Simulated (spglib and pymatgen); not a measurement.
```cif
data_Cd4Mg8
_chemical_formula_sum 'Mg8 Cd4'
_space_group_name_H-M_alt 'Amm2'
_space_group_IT_number 38
_space_group_name_Hall 'A 2 -2'
_cell_length_a 4.96155
_cell_length_b 3.20474
_cell_length_c 16.19724
_cell_angle_alpha 90.000
_cell_angle_beta 90.000
_cell_angle_gamma 90.000
loop_
_atom_site_label
_atom_site_type_symbol
_atom_site_symmetry_multiplicity
_atom_site_Wyckoff_symbol
_atom_site_fract_x
_atom_site_fract_y
_atom_site_fract_z
_atom_site_occupancy
Mg1 Mg 2 a 0.00000 0.00000 0.99970 1
Mg2 Mg 2 a 0.00000 0.00000 0.66769 1
Mg3 Mg 2 a 0.00000 0.00000 0.33480 1
Mg4 Mg 2 b 0.50000 0.50000 0.05407 1
Cd1 Cd 2 b 0.50000 0.50000 0.39057 1
Cd2 Cd 2 b 0.50000 0.50000 0.71984 1
```

Q: Do the factor-group analysis of the Γ-point phonons.

A: Point group mm2, 6 atoms in the primitive cell, 18 modes. Γ = 6A1 + 6B1 + 6B2. Acoustic: A1 + B1 + B2. IR active: 5A1 + 5B1 + 5B2. Raman active: 5A1 + 5B1 + 5B2. Silent: none. (Labels as in phonopy's character tables, standard setting.)

Q: Can this crystal be polar, piezoelectric or chiral, and how many independent tensor components has it?

A: 
```
Quantity                                                                                Value
------------------------  -------------------------------------------------------------------
Point group                                                                               mm2
Centre of inversion                                                                        no
Chiral (Sohncke) group                                                                     no
Spontaneous polarisation                                                allowed, components z
Dielectric tensor                                       3 independent; non-zero ε11, ε22, ε33
Piezoelectric tensor                          5 independent; non-zero d15, d24, d31, d32, d33
Elastic tensor            9 independent; non-zero C11, C12, C13, C22, C23, C33, C44, C55, C66
```

(Cartesian frame: a along x, b in the xy plane; Voigt indices.)

The structure is the DFT-relaxed one (GGA, GGA+U or r2SCAN) of Materials Project entry mp-1094927. Worked out with spglib and pymatgen to 0.01 Å.
